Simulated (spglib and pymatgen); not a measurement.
Tb2CBr structure problem

This cell was written in a non-standard basis with a shifted origin.

```
CELL_PARAMETERS angstrom
      3.69483     0.00000     0.00000
      0.00000     0.00000   -14.12800
     -1.84742     3.19982    14.12800
ATOMIC_POSITIONS crystal
  Br 0.77689 0.30483 0.29729
  Br 0.44356 0.13816 0.63062
  C  0.11023 0.22149 0.96395
  C  0.11023 0.72149 0.96395
  Tb 0.44356 0.79762 0.63062
  Tb 0.44356 0.47870 0.63062
  Tb 0.77689 0.96429 0.29729
  Tb 0.77689 0.64537 0.29729
```

Q: What is the symmetry of this crystal? Give space group, standard cell and sites.

A: Hexagonal, point group 6/mmm, Pearson symbol hP8; the primitive cell holds 8 atoms. Sites, in one of the equivalent choices of origin:

Space group P6₃/mmc (No. 194); a = b = 3.6948 Å, c = 14.1280 Å, α = β = 90.00°, γ = 120.00°

```
atom  site  symmetry       x       y       z
----  ----  --------  ------  ------  ------
Tb      4f       3m.  0.6667  0.3333  0.0905
C       2a      -3m.  0.0000  0.0000  0.0000
Br      2c      -6m2  0.3333  0.6667  0.2500
```

Structure: Materials Project mp-1025498, relaxed with DFT. Analysis: spglib and pymatgen, 0.01 Å.
